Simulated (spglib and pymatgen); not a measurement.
**Cd₅Au₃: one structure**

```yaml
crystal:
  lattice:
    - [-5.40105, 5.40105, 2.73114]
    - [5.40105, -5.40105, 2.73114]
    - [5.40105, 5.40105, -2.73114]
  atoms:
    - { symbol: Cd, position: [0.92049, 0.22504, 0.14553] }
    - { symbol: Cd, position: [0.07951, 0.77496, 0.85447] }
    - { symbol: Cd, position: [0.22504, 0.07951, 0.30455] }
    - { symbol: Cd, position: [0.77496, 0.92049, 0.69545] }
    - { symbol: Cd, position: [0.57951, 0.72504, 0.30455] }
    - { symbol: Cd, position: [0.42049, 0.27496, 0.69545] }
    - { symbol: Cd, position: [0.27496, 0.57951, 0.85447] }
    - { symbol: Cd, position: [0.72504, 0.42049, 0.14553] }
    - { symbol: Cd, position: [0.25000, 0.75000, 0.50000] }
    - { symbol: Cd, position: [0.75000, 0.25000, 0.50000] }
    - { symbol: Au, position: [0.66495, 0.16495, 0.82990] }
    - { symbol: Au, position: [0.33505, 0.83505, 0.17010] }
    - { symbol: Au, position: [0.16495, 0.33505, 0.50000] }
    - { symbol: Au, position: [0.83505, 0.66495, 0.50000] }
    - { symbol: Au, position: [0.75000, 0.75000, 0.00000] }
    - { symbol: Au, position: [0.25000, 0.25000, 0.00000] }
```

**Question.** Write the same structure as an XYZ file.

**Answer.** 
```xyz
16
Lattice="-5.4010 5.4010 2.7311 5.4010 -5.4010 2.7311 5.4010 5.4010 -2.7311" Properties=species:S:1:pos:R:3 pbc="T T T"
Cd    -2.9701     4.5422     2.7311
Cd     8.3712     0.8589     0.0000
Cd     0.8589     2.4309     0.0000
Cd     4.5422     2.9701     2.7311
Cd     2.4309     0.8589     2.7311
Cd     2.9701     4.5422     0.0000
Cd     6.2599     2.9701     0.0000
Cd    -0.8589     2.4309     2.7311
Cd     5.4010     0.0000     1.3656
Cd     0.0000     5.4010     1.3656
Au     1.7818     7.1829     0.0000
Au     3.6192    -1.7818     2.7311
Au     3.6192     1.7818     0.0000
Au     1.7818     3.6192     2.7311
Au     0.0000     0.0000     4.0967
Au     0.0000     0.0000     1.3656
```

The structure is the DFT-relaxed one (GGA, GGA+U or r2SCAN) of Materials Project entry mp-30371. Analysis: spglib and pymatgen, 0.01 Å.
